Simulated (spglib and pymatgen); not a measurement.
## Sr2TiFeO6: one structure

```
Sr2TiFeO6
1.0
    0.00000     3.94135     3.94135
    3.94135     0.00000     3.94135
    3.94135     3.94135     0.00000
Sr Ti Fe O
2 1 1 6
Direct
  0.75000   0.75000   0.75000
  0.25000   0.25000   0.25000
  0.50000   0.50000   0.50000
  0.00000   0.00000   0.00000
  0.74872   0.74872   0.25128
  0.25128   0.25128   0.74872
  0.25128   0.74872   0.74872
  0.74872   0.25128   0.25128
  0.74872   0.25128   0.74872
  0.25128   0.74872   0.25128
```

Problem. Give the reciprocal lattice vectors (with 2π) and the volume of the Brillouin zone.

Solution. rows in 1/Å:
```
-0.7971   0.7971   0.7971
 0.7971  -0.7971   0.7971
 0.7971   0.7971  -0.7971
```

Zone volume 2.026 Å⁻³.

Problem. Reduce the Γ-centred 5×5×5 Monkhorst–Pack mesh by symmetry and time reversal: how many points are left?

Solution. 10 of 125.

Coordinates from mp-1094048 of the Materials Project (computed, not measured). Worked out with spglib and pymatgen to 0.01 Å.
